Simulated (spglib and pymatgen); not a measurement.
## Cs2KMnF6 in I4/mmm

Space group I4/mmm (No. 139); a = 6.4221 Å, b = 6.4221 Å, c = 9.5058 Å, α = 90.00°, β = 90.00°, γ = 90.00°

```json
[
 {"atom": "K", "site": "2b", "symmetry": "4/mmm", "x": "0.0000", "y": "0.0000", "z": "0.5000"},
 {"atom": "Cs", "site": "4d", "symmetry": "-4m2", "x": "0.0000", "y": "0.5000", "z": "0.2500"},
 {"atom": "Mn", "site": "2a", "symmetry": "4/mmm", "x": "0.0000", "y": "0.0000", "z": "0.0000"},
 {"atom": "F", "site": "4e", "symmetry": "4mm", "x": "0.0000", "y": "0.0000", "z": "0.2255"},
 {"atom": "F", "site": "8h", "symmetry": "m.2m", "x": "0.2104", "y": "0.2104", "z": "0.0000"}
]
```

In the conventional cell, repeated periodically, the F atom at (0.0000, 0.0000, 0.2255) of the first cell is removed; no atom relaxes.

What space group results, and how do the sites split?

Tetragonal, point group 4mm (order 8, from 16), Pearson symbol tP19. Geometry alone; nothing is said of energy. Sites in one of the equivalent settings:

Space group P4mm (No. 99); a = 6.4221 Å, b = 6.4221 Å, c = 9.5058 Å, α = 90.00°, β = 90.00°, γ = 90.00°

```json
[
 {"atom": "K", "site": "1b", "symmetry": "4mm", "x": "0.5000", "y": "0.5000", "z": "0.0000"},
 {"atom": "Cs", "site": "2c", "symmetry": "2mm.", "x": "0.0000", "y": "0.5000", "z": "0.2500"},
 {"atom": "Mn", "site": "1a", "symmetry": "4mm", "x": "0.0000", "y": "0.0000", "z": "0.0000"},
 {"atom": "F", "site": "1b", "symmetry": "4mm", "x": "0.5000", "y": "0.5000", "z": "0.2745"},
 {"atom": "F", "site": "4d", "symmetry": "..m", "x": "0.2104", "y": "0.2104", "z": "0.0000"},
 {"atom": "K", "site": "1a", "symmetry": "4mm", "x": "0.0000", "y": "0.0000", "z": "0.5000"},
 {"atom": "Cs", "site": "2c", "symmetry": "2mm.", "x": "0.0000", "y": "0.5000", "z": "0.7500"},
 {"atom": "Mn", "site": "1b", "symmetry": "4mm", "x": "0.5000", "y": "0.5000", "z": "0.5000"},
 {"atom": "F", "site": "1a", "symmetry": "4mm", "x": "0.0000", "y": "0.0000", "z": "0.7745"},
 {"atom": "F", "site": "1b", "symmetry": "4mm", "x": "0.5000", "y": "0.5000", "z": "0.7255"},
 {"atom": "F", "site": "4d", "symmetry": "..m", "x": "0.2896", "y": "0.2896", "z": "0.5000"}
]
```

Coordinates from mp-560861 of the Materials Project (computed, not measured). By spglib and pymatgen, symprec 0.01 Å.
